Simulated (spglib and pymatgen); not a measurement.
```yaml
crystal:
  lattice:
    - [7.00165, 0.00000, 0.00000]
    - [0.00000, 4.06902, 0.00000]
    - [0.00000, 0.00000, 7.91513]
  atoms:
    - { symbol: Er, position: [0.52575, 0.25000, 0.81987] }
    - { symbol: Er, position: [0.47425, 0.75000, 0.18013] }
    - { symbol: Er, position: [0.97425, 0.75000, 0.31987] }
    - { symbol: Er, position: [0.02575, 0.25000, 0.68013] }
    - { symbol: Mn, position: [0.36756, 0.75000, 0.55360] }
    - { symbol: Mn, position: [0.63244, 0.25000, 0.44640] }
    - { symbol: Mn, position: [0.13244, 0.25000, 0.05360] }
    - { symbol: Mn, position: [0.86756, 0.75000, 0.94640] }
    - { symbol: Ge, position: [0.27420, 0.25000, 0.37852] }
    - { symbol: Ge, position: [0.72580, 0.75000, 0.62148] }
    - { symbol: Ge, position: [0.22580, 0.75000, 0.87852] }
    - { symbol: Ge, position: [0.77420, 0.25000, 0.12148] }
```

Convert this structure to an XYZ file.


```xyz
12
Lattice="7.0016 0.0000 0.0000 0.0000 4.0690 0.0000 0.0000 0.0000 7.9151" Properties=species:S:1:pos:R:3 pbc="T T T"
Er     3.6811     1.0173     6.4894
Er     3.3205     3.0518     1.4258
Er     6.8214     3.0518     2.5318
Er     0.1803     1.0173     5.3833
Mn     2.5735     3.0518     4.3818
Mn     4.4281     1.0173     3.5333
Mn     0.9273     1.0173     0.4243
Mn     6.0744     3.0518     7.4909
Ge     1.9199     1.0173     2.9960
Ge     5.0818     3.0518     4.9191
Ge     1.5810     3.0518     6.9536
Ge     5.4207     1.0173     0.9615
```

The structure is the DFT-relaxed one (GGA, GGA+U or r2SCAN) of Materials Project entry mp-20172. Worked out with spglib and pymatgen to 0.01 Å.
